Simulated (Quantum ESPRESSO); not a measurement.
**Electric field gradients in NaMgClF$_{2}$ (changed cell)**

```
CELL_PARAMETERS angstrom
      3.95844     0.00000     0.00000
      0.00000     3.95844     0.00000
      0.00000     0.00000     5.14490
ATOMIC_POSITIONS crystal
  Na 0.00000 0.00000 0.00000
  Mg 0.50000 0.50000 0.50000
  Cl 0.50000 0.50000 0.00000
  F  0.00000 0.50000 0.50000
  F  0.50000 0.00000 0.50000
```
The cell was made here from a computed Materials Project entry: one of 3 F replaced by Cl, cell and atoms relaxed (PBE without dispersion, pw.x of a modified build of Quantum ESPRESSO, symmetry kept). The parent is NaMgF3 in Pm-3m; whether this form has been observed was not checked. The swapped cell is a model, not a known phase. Stability against distortions was not tested.

Convention: |Vzz| is the largest principal value, η_Q = (Vxx − Vyy)/Vzz, |C_Q| = |eQVzz/h|. Cores are frozen. Against all-electron runs on small test molecules, this scheme's |Vzz| missed by −3 to −9 % on Cl, −6 to +4 % (−29 % in KF) on F. Na, Mg had no test against all-electron runs. Static lattice: thermal averaging is not included.

Quadrupole moments taken as inputs (sizes, barn, from the tables of PySCF and pymatgen): ²³Na 0.104, ²⁵Mg 0.199, ³⁵Cl 0.0817.

Q: What do the calculations give at each independent site (field gradients by the PAW reconstruction of the field gradient on a scalar-relativistic PBE ground state (Quantum ESPRESSO, JTH datasets), 30 Ha, k-mesh 6×6×6 through Γ)?

A: 
```tsv
site	site symmetry	Vzz (10²¹ V/m²)	η_Q	∣C_Q∣ (MHz)
Na (atom 1)	4/mmm	0.87	0.00	2.20 (²³Na)
Mg (atom 2)	4/mmm	3.17	0.00	15.2 (²⁵Mg)
Cl (atom 3)	4/mmm	2.85	0.00	5.63 (³⁵Cl)
F (atoms 4, 5)	mmm	5.45	0.53	–
```
